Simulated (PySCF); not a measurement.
Ligand exchange on a metal centre used in film growth or etching (Zr N(CH3)2-Br). All species are isolated molecules in the gas phase. One relaxed conformer stands for each flexible species; it need not be the lowest.

The numbers are results of PBE-D3(BJ)/def2-TZVP // PBE-D3(BJ)/def2-SVP (PySCF), not measurements. 

| species | HOMO (eV) | mean distance from the central atom to its bonded neighbours (Å) | coordination number |
|---|---|---|---|
| 1 of 4 N(CH3)2 replaced by Br ([Zr(N(CH3)2)3(Br)]) | -5.26 | 2.495 | 7 |
| 2 of 4 N(CH3)2 replaced by Br ([Zr(N(CH3)2)2(Br)2]) | -5.63 | 2.496 | 6 |
| 3 of 4 N(CH3)2 replaced by Br | ? | ? | ? |
| 4 of 4 N(CH3)2 replaced by Br ([Zr(Br)4]) | -7.66 | 2.482 | 4 |

Problem. Fill in the missing entries.

Solution. 
- 3 of 4 N(CH3)2 replaced by Br, HOMO (eV): -6.16
- 3 of 4 N(CH3)2 replaced by Br, mean distance from the central atom to its bonded neighbours (Å): 2.484
- 3 of 4 N(CH3)2 replaced by Br, coordination number: 5
